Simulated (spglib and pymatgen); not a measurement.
Space group P-62m (No. 189); a = b = 6.5048 Å, c = 3.7377 Å, α = β = 90.00°, γ = 120.00°

```json
[
 {"atom": "Cr", "site": "3g", "symmetry": "m2m", "x": "0.5925", "y": "0.5925", "z": "0.5000"},
 {"atom": "As", "site": "2c", "symmetry": "-6..", "x": "0.3333", "y": "0.6667", "z": "0.0000"},
 {"atom": "As", "site": "1b", "symmetry": "-62m", "x": "0.0000", "y": "0.0000", "z": "0.5000"},
 {"atom": "Rh", "site": "3f", "symmetry": "m2m", "x": "0.2548", "y": "0.2548", "z": "0.0000"}
]
```

Q: Do the factor-group analysis of the Γ-point phonons.

A: Point group -6m2, 9 atoms in the primitive cell, 27 modes. Γ = 2A1' + 2A2' + 7E' + A1'' + 4A2'' + 2E''. Acoustic: E' + A2''. IR active: 6E' + 3A2''. Raman active: 2A1' + 6E' + 2E''. Silent: 2A2' + A1''. (Labels as in phonopy's character tables, standard setting.)

Structure: Materials Project mp-15683, relaxed with DFT. Worked out with spglib and pymatgen to 0.01 Å.
